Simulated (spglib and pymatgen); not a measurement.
An unreduced description of a crystal follows.

```yaml
crystal:
  lattice:
    - [0.98951, -9.91367, -2.83504]
    - [-9.75553, 10.60521, -2.75935]
    - [6.64379, -6.95918, -11.07631]
  atoms:
    - { symbol: Ca, position: [0.56137, 0.68765, 0.56064] }
    - { symbol: Ca, position: [0.58357, 0.94725, 0.30104] }
    - { symbol: Ga, position: [0.14417, 0.94405, 0.65304] }
    - { symbol: Ga, position: [0.53977, 0.85095, 0.87494] }
    - { symbol: Ga, position: [0.83277, 0.85795, 0.96374] }
    - { symbol: Ga, position: [0.00077, 0.03965, 0.55744] }
    - { symbol: Ga, position: [0.93407, 0.81605, 0.14184] }
    - { symbol: Ga, position: [0.21087, 0.52845, 0.42944] }
    - { symbol: Ga, position: [0.49537, 0.52325, 0.05124] }
    - { symbol: Ga, position: [0.31217, 0.35035, 0.47134] }
    - { symbol: Ga, position: [0.67277, 0.56265, 0.73724] }
    - { symbol: Ga, position: [0.60517, 0.26155, 0.46434] }
    - { symbol: Ga, position: [0.47217, 0.12385, 0.17604] }
    - { symbol: Ga, position: [0.64957, 0.43785, 0.13664] }
    - { symbol: Te, position: [0.45277, 0.37675, 0.86774] }
    - { symbol: Te, position: [0.69217, 0.25435, 0.99014] }
    - { symbol: Te, position: [0.41807, 0.69415, 0.12874] }
    - { symbol: Te, position: [0.07847, 0.44495, 0.61974] }
    - { symbol: Te, position: [0.07247, 0.86455, 0.47794] }
    - { symbol: Te, position: [0.25207, 0.36875, 0.23334] }
    - { symbol: Te, position: [0.11057, 0.12275, 0.37374] }
    - { symbol: Te, position: [0.03437, 0.76035, 0.73614] }
    - { symbol: Te, position: [0.89757, 0.01915, 0.87714] }
    - { symbol: Te, position: [0.73517, 0.19325, 0.22404] }
    - { symbol: Te, position: [0.24737, 0.26375, 0.63254] }
    - { symbol: Te, position: [0.89287, 0.61995, 0.98214] }
    - { symbol: Te, position: [0.06647, 0.00635, 0.05834] }
    - { symbol: Te, position: [0.57247, 0.77005, 0.38344] }
    - { symbol: Te, position: [0.72687, 0.51535, 0.30754] }
    - { symbol: Te, position: [0.89287, 0.51545, 0.48164] }
    - { symbol: Te, position: [0.40977, 0.61065, 0.80664] }
    - { symbol: Te, position: [0.25207, 0.86825, 0.12884] }
    - { symbol: Te, position: [0.56597, 0.12005, 0.55324] }
    - { symbol: Te, position: [0.57897, 0.93985, 0.73344] }
```

### Question
What is the symmetry of this crystal? Give space group, standard cell and sites.

### Answer
Monoclinic, point group 2, Pearson symbol mS68; the primitive cell holds 34 atoms. Sites, in one of the equivalent choices of origin:

Space group C2 (No. 5); a = 14.8348 Å, b = 14.6425 Å, c = 10.3584 Å, α = γ = 90.00°, β = 90.25°

| atom | site | symmetry | x | y | z |
|---|---|---|---|---|---|
| Ca | 4c | 1 | 0.1298 | 0.1287 | 0.7485 |
| Ga | 4c | 1 | 0.0478 | 0.9543 | 0.1673 |
| Ga | 4c | 1 | 0.2806 | 0.1029 | 0.1615 |
| Ga | 4c | 1 | 0.2947 | 0.3899 | 0.1221 |
| Ga | 4c | 1 | 0.2462 | 0.8420 | 0.2527 |
| Ga | 4c | 1 | 0.0427 | 0.4656 | 0.6625 |
| Ga | 4c | 1 | 0.1438 | 0.2739 | 0.4260 |
| Te | 4c | 1 | 0.2807 | 0.2205 | 0.5674 |
| Te | 4c | 1 | 0.1223 | 0.8047 | 0.0697 |
| Te | 4c | 1 | 0.1812 | 0.0046 | 0.3243 |
| Te | 4c | 1 | 0.4099 | 0.4162 | 0.3133 |
| Te | 4c | 1 | 0.2087 | 0.5442 | 0.0801 |
| Te | 4c | 1 | 0.4388 | 0.1306 | 0.2579 |
| Te | 4c | 1 | 0.1256 | 0.4518 | 0.4308 |
| Te | 4c | 1 | 0.1764 | 0.2543 | 0.1732 |
| Te | 4c | 1 | 0.0894 | 0.3414 | 0.8332 |
| Te | 2b | 2 | 0.5000 | 0.6761 | 0.5000 |
| Te | 2a | 2 | 0.0000 | 0.0816 | 0.0000 |

Structure: Materials Project mp-675750, relaxed with DFT. Analysis: spglib and pymatgen, 0.01 Å.
